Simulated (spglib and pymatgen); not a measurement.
```
Er3Ga8Rh3
1.0
   -2.09661     4.93579     6.10822
    2.09661    -4.93579     6.10822
    2.09661     4.93579    -6.10822
Er Ga Rh
3 8 3
Direct
  0.50000   0.50000   0.00000
  0.17201   0.17201   0.00000
  0.82799   0.82799   0.00000
  0.09037   0.37523   0.71514
  0.90963   0.62477   0.28486
  0.66009   0.37523   0.28486
  0.33991   0.62477   0.71514
  0.79345   0.16541   0.62804
  0.20655   0.83459   0.37196
  0.53737   0.16541   0.37196
  0.46263   0.83459   0.62804
  0.00000   0.50000   0.50000
  0.78633   0.00000   0.78633
  0.21367   0.00000   0.21367
```

### Question
Find the space group, the conventional cell and the occupied Wyckoff positions.

### Answer
Orthorhombic, point group mmm, Pearson symbol oI28; the primitive cell holds 14 atoms. Sites, in one of the equivalent choices of origin:

Space group Immm (No. 71); a = 4.1932 Å, b = 9.8716 Å, c = 12.2164 Å, α = β = γ = 90.00°

```
atom  site  symmetry       x       y       z
----  ----  --------  ------  ------  ------
Er      2c       mmm  0.0000  0.0000  0.5000
Er      4i       mm2  0.0000  0.0000  0.1720
Ga      8l       m..  0.0000  0.2849  0.3752
Ga      8l       m..  0.0000  0.3720  0.1654
Rh      2b       mmm  0.5000  0.0000  0.0000
Rh      4g       m2m  0.0000  0.2137  0.0000
```

Coordinates from mp-1104574 of the Materials Project (computed, not measured). Worked out with spglib and pymatgen to 0.01 Å.
